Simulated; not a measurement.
Isomers of C5H5N, B3LYP-D3(BJ)/def2-TZVP minima from an xTB search, which can miss the lowest.
Isomer 1, SMILES c1ccncc1 (charge 0, multiplicity 1):
```xyz
11

C     -0.11680     1.18356     0.03276
C     -1.23447     0.36175    -0.01317
C     -1.04436    -1.01490    -0.05023
N      0.15712    -1.59210    -0.04407
C      1.22274    -0.79257     0.00019
C      1.14009     0.59463     0.03965
H     -0.22308     2.26046     0.06258
H     -2.23464     0.77425    -0.02029
H     -1.89710    -1.68471    -0.08654
H      2.19007    -1.28387     0.00435
H      2.04044     1.19351     0.07477
```
Isomer 2, SMILES C=C/C=C/C#N (charge 0, multiplicity 1, Z-matrix in Å and degrees):
```
C
C 1 1.3435
H 2 1.0841 1 120.87
H 1 1.0850 2 119.08 3 180.00
C 2 1.4186 3 116.26 1 -180.00
N 5 1.1538 3 151.87 2 -179.99
C 1 1.4440 4 117.28 2 -180.00
C 7 1.3352 1 123.32 4 0.01
H 8 1.0813 7 121.62 1 180.00
H 8 1.0835 9 117.04 7 180.00
H 7 1.0857 8 119.81 9 0.00
```

Cores are frozen in the correlated methods. MP2 and its Hartree–Fock in cc-pVQZ are density fitted.

Run with an electronic-structure code. Values without a source in brackets are computed.

The energy of isomer 2 above isomer 1 is E(isomer 2) − E(isomer 1). Total energies (hartree):

```json
[
 {"level": "HF/cc-pVTZ", "isomer 2": "-246.7412879", "isomer 1": "-246.7770365"},
 {"level": "MP2/cc-pVTZ", "isomer 2": "-247.7123881", "isomer 1": "-247.7599795"},
 {"level": "HF/cc-pVQZ", "isomer 2": "-246.7569025", "isomer 1": "-246.7926464"},
 {"level": "MP2/cc-pVQZ", "isomer 2": "-247.7891105", "isomer 1": "-247.8376917"},
 {"level": "CCSD(T)/cc-pVTZ", "isomer 2": "-247.7914510", "isomer 1": "-247.8318052"}
]
```

Question: Work out the energy of isomer 2 above isomer 1 at the basis-set limit: extrapolate the MP2 correlation part as X⁻³, take Hartree–Fock from the larger set, and add the CCSD(T) − MP2 difference of cc-pVTZ.

Answer: 
1. Differences (1 hartree = 627.509 kcal/mol): HF/cc-pVTZ 22.433; MP2/cc-pVTZ 29.864; HF/cc-pVQZ 22.430; MP2/cc-pVQZ 30.485; CCSD(T)/cc-pVTZ 25.323.
2. Correlation parts, MP2 less HF: 7.431 in cc-pVTZ (X = 3), 8.056 in cc-pVQZ (X = 4).
3. Limit (4³·(8.056) − 3³·(7.431))/(4³ − 3³) = 8.511; with HF/cc-pVQZ it gives 30.941.
4. CCSD(T) less MP2 in cc-pVTZ: -4.541.
Result: 26.40 kcal/mol, against 29.86 at MP2/cc-pVTZ. It is an estimate of this method's limit, not of the exact value.
